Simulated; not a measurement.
# Worked example: self-consistent single point of Cs₂InBiCl₆ (P1, 10 atoms in the cell) in the unnamed code

Method: PBEsol, default PAW files made with PBE (plane waves; the unnamed code).

The input file:

Input for the unnamed code:
```yaml
crystal:
  lattice:
    - [0.000000, 5.738280, 5.738280]
    - [5.738280, 0.000000, 5.738280]
    - [5.738280, 5.738280, 0.000000]
  atoms:
    - { symbol: Cs, position_ang: [8.648242, 8.604643, 8.637316] }
    - { symbol: Cs, position_ang: [2.867040, 2.807126, 2.911839] }
    - { symbol: In, position_ang: [5.731176, 5.872338, 5.774580] }
    - { symbol: Bi, position_ang: [0.009795, 0.068515, -0.019103] }
    - { symbol: Cl, position_ang: [2.738129, 5.683743, 5.625620] }
    - { symbol: Cl, position_ang: [8.665359, 5.759971, 5.824050] }
    - { symbol: Cl, position_ang: [5.787032, 2.754478, 5.766214] }
    - { symbol: Cl, position_ang: [5.792053, 8.719753, 5.801981] }
    - { symbol: Cl, position_ang: [5.695995, 5.762714, 2.647935] }
    - { symbol: Cl, position_ang: [5.709698, 5.611229, 8.674087] }
kpoints:
  mp_grid:
    grid: [3, 3, 3]
hamiltonian:
  xc: pbesol
  pseudopotentials:
    kind: paw
scf:
  occupations:
    method: fermi_dirac
    width: 0.0007 Ry
output:
  forces: true
  eigenvalues: true
  stress: true
```

The program printed (abridged):

```
WARN basis.ecutwfc = 420 eV, the default
WARN dft: RAYON_NUM_THREADS=1 ignored (pool sized by the plan → 1); use --threads N
Pseudopotentials: kind: paw
Pseudopotential: Cs, paw, valence charge 9
Pseudopotential: In, paw, valence charge 13
Pseudopotential: Bi, paw, valence charge 15
Pseudopotential: Cl, paw, valence charge 7
Crystal: 10 atoms, lattice volume = 377.899 Å³
Basis set: ecut = 420 eV, 7391 PW (Γ), exchange–correlation on 120×120×120 points (8 copies of the dense FFT grid, shifted against one another)
Bands: 54, of which v1, the nominal top of the filled ones, is band 44 counted from 1 (43 counted from 0)
Symmetry: 1 space group operations
Space group: P1 (ITA 1), of the structure as read, at distance tolerance 7.2e-5 Å
k-points: 14 of 27 (time reversal used)
PAW frozen core: Cs, regenerated for the run's functional, and the local potential with it
PAW frozen core: In, regenerated for the run's functional, and the local potential with it
PAW frozen core: Bi, regenerated for the run's functional, and the local potential with it
PAW frozen core: Cl, regenerated for the run's functional, and the local potential with it
Initial density: superposition of atomic densities (neutral atoms: chi_scale 0, normalization atom), corrected by the library's trained network
Initial wavefunctions: pseudopotential atomic-orbital guess
Eigensolver: davidson
Functional: x = pbesol(κ = 0.804, μ = 0.12345679012345678), c = pbesol(β = 0.046)
SCF iter   1: F=—  HF=-35317.600558 eV  |F-HF|=—  |Δ(HF+E_count)|=         —  Δρ=2.69e-3  dr2=4.17e-2  ethr=1.77e-3  ⟨swp⟩=10.6  Hψ=3994  notcnv=0
all-band conjugate gradients solve this SCF's bands
preconditioner: auto → Resta (q_TF=auto, 2.140 Å⁻¹)
SCF iter   2: F=—  HF=-35317.587801 eV  |F-HF|=—  |Δ(HF+E_count)|=   1.28e-2  Δρ=9.20e-4  dr2=4.66e-3  ethr=4.74e-5  ⟨swp⟩=2.8  Hψ=1415  notcnv=0  defer=72
SCF iter   3: F=—  HF=-35317.587133 eV  |F-HF|=—  |Δ(HF+E_count)|=   6.68e-4  Δρ=3.35e-4  dr2=5.77e-4  ethr=5.30e-6  ⟨swp⟩=2.6  Hψ=1381  notcnv=0  defer=72
SCF iter   4: F=—  HF=-35317.587206 eV  |F-HF|=—  |Δ(HF+E_count)|=   7.34e-5  Δρ=7.97e-5  dr2=6.64e-5  ethr=6.56e-7  ⟨swp⟩=2.0  Hψ=957  notcnv=0  defer=72
SCF iter   5: F=—  HF=-35317.587139 eV  |F-HF|=—  |Δ(HF+E_count)|=   6.70e-5  Δρ=2.69e-5  dr2=4.16e-6  ethr=7.54e-8  ⟨swp⟩=2.0  Hψ=1136  notcnv=0  defer=72
SCF iter   6: F=—  HF=-35317.587142 eV  |F-HF|=—  |Δ(HF+E_count)|=   3.08e-6  Δρ=1.19e-5  dr2=7.31e-7  ethr=4.73e-9  ⟨swp⟩=2.1  Hψ=1195  notcnv=0  defer=72
SCF iter   7: F=-35317.587142 eV  HF=-35317.587142 eV  |F-HF|=4.35e-8  |Δ(HF+E_count)|=   1.20e-7  Δρ=2.37e-6  dr2=3.41e-8  ethr=1.14e-10  ⟨swp⟩=13.6  Hψ=4678  notcnv=0
SCF 1 converged in 7 iterations: F = -35317.587142 eV  dr2 = 3.41e-8
SCF converged after 7 iterations
Free energy (F): -35317.587142 eV
Harris-Foulkes:  -35317.587142 eV  (|F-HF|=4.35e-8)
Internal energy: -35317.587142 eV  (E = F + TS)
E sigma→0 (E₀):  -35317.587142 eV
Fermi energy:    4.242996 eV
--- Per-component energies (eV) ---
  E_band       = -572.100193
  E_kinetic    = 1783.701361
  E_local      = -6108.551487  (includes V_loc(G=0)·N_el)
  E_nonlocal   = 1168.266217
  E_hartree    = 2206.999471
  E_xc         = -1344.229409
  E_vxc        = -1222.338848  (∫ρ·V_xc dr)
  E_paw        = -28404.464000  (= ΣΔE_a)
  E_vpaw       = -607.175113  (= ΣTr[D̂ρ^β])
  E_aug_tail   = 0.000130  (compensation charges beyond the density's cutoff)
  E_ewald      = -4620.393993
  E_core_change = 1.084567  (= ΣΔE_core)
  E_smearing   = -0.000000  (= −TS)
  E_closure    = 0.000000  (closes the sum)
  Σ components = -35317.587142   (vs F -35317.587142, Δ=0.00e0)
--- Forces (eV/Å), atoms counted from 1 ---
  atom   1  Cs     0.01539513    -0.00824682    -0.02083249
  atom   2  Cs    -0.02388185     0.05953785     0.00590648
  atom   3  In     0.04189338    -0.12922658    -0.05011096
  atom   4  Bi    -0.12171119    -0.26311447    -0.02711059
  atom   5  Cl    -0.23617513     0.06722618     0.04246234
  atom   6  Cl     0.32752965     0.03333252    -0.07863611
  atom   7  Cl     0.00900232    -0.12703161    -0.05714062
  atom   8  Cl    -0.03164116     0.27073271    -0.00369234
  atom   9  Cl     0.07781834     0.03467700     0.03734728
  atom  10  Cl    -0.05821653     0.06212680     0.15182070
  max |Σ_I F_I| component: 1.37e-5 eV/Å
--- Stress (GPa, compression-positive) ---
       -1.526319       0.046689       0.107391
        0.046689      -1.314931      -0.033404
        0.107391      -0.033404      -1.164307
  P = ⅓ Tr σ = -1.3352 GPa (-13.352 kbar)
  The stress holds the Pulay correction. Without it, at fixed plane waves, as pw.x and ABINIT print it: P = -1.3421 GPa
--- Band table (eV; the first three rows and the last of 14) ---
  k-point 0: bands = ["-20.0758", "-20.0716", "-20.0444", "-20.0396", "-20.0350", "-18.1350", "-18.1232", "-11.9279", "-11.3781", "-11.3750", "-11.3239", "-11.2415", "-11.1880", "-10.1247", "-10.1227", "-10.1194", "-10.0521", "-10.0384", "-7.3228", [...]
  k-point 1: bands = ["-20.0758", "-20.0716", "-20.0444", "-20.0397", "-20.0350", "-18.1347", "-18.1233", "-11.8949", "-11.4229", "-11.4034", "-11.3454", "-11.2059", "-11.1656", "-10.1246", "-10.1226", "-10.1193", "-10.0643", "-10.0516", "-7.2663", [...]
  k-point 2: bands = ["-20.0758", "-20.0716", "-20.0444", "-20.0396", "-20.0350", "-18.1347", "-18.1233", "-11.8966", "-11.4200", "-11.4013", "-11.3506", "-11.2069", "-11.1616", "-10.1245", "-10.1227", "-10.1195", "-10.0655", "-10.0510", "-7.2684", [...]
  k-point 13: bands = ["-20.0758", "-20.0716", "-20.0444", "-20.0396", "-20.0350", "-18.1345", "-18.1233", "-11.8864", "-11.4276", "-11.3972", "-11.3256", "-11.2144", "-11.1896", "-10.1246", "-10.1227", "-10.1193", "-10.0811", "-10.0568", "-7.2199", [...]
```

The run converged in 7 iterations.

The starting cell comes from a database of computed structures (which also holds hypothetical and non-ambient phases and stackings), without a prior relaxation at this level. Its atoms were displaced at random from the sites of space group no. 225. Spin-orbit coupling is off. The unnamed code's pressure includes its estimate of the finite-basis (Pulay) stress.

Cost on one core of a shared machine: roughly 30 s.
